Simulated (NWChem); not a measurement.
Isomers of C₃H₄N₂, each optimised at PBE0/def2-SVP with NWChem, gas phase unless a solvent is named. Flexible species stand in one conformer each, which need not be the lowest.  Relative energies count from the lowest isomer at each level and are electronic, without zero-point energy, on those geometries.

A: c1cn[nH]c1
B: N(=C\C)/C#N
C: c1cnc[nH]1
D: C1C=NCN=1

```csv
quantity,A,B,C,D
"relative energy, PBE0/def2-SVP (kcal/mol)",(withheld),29.1,0.0,21.8
"relative energy, B3LYP/def2-TZVP (kcal/mol)",(withheld),17.3,0.0,18.0
"SMD solvation free energy in toluene, PBE0/def2-SVP (kcal/mol)",(withheld),-7.8,-8.6,-5.4
```

Some entries are withheld; supply them.


- relative energy, PBE0/def2-SVP (kcal/mol), A: 10.5
- relative energy, B3LYP/def2-TZVP (kcal/mol), A: 10.6
- SMD solvation free energy in toluene, PBE0/def2-SVP (kcal/mol), A: -5.1
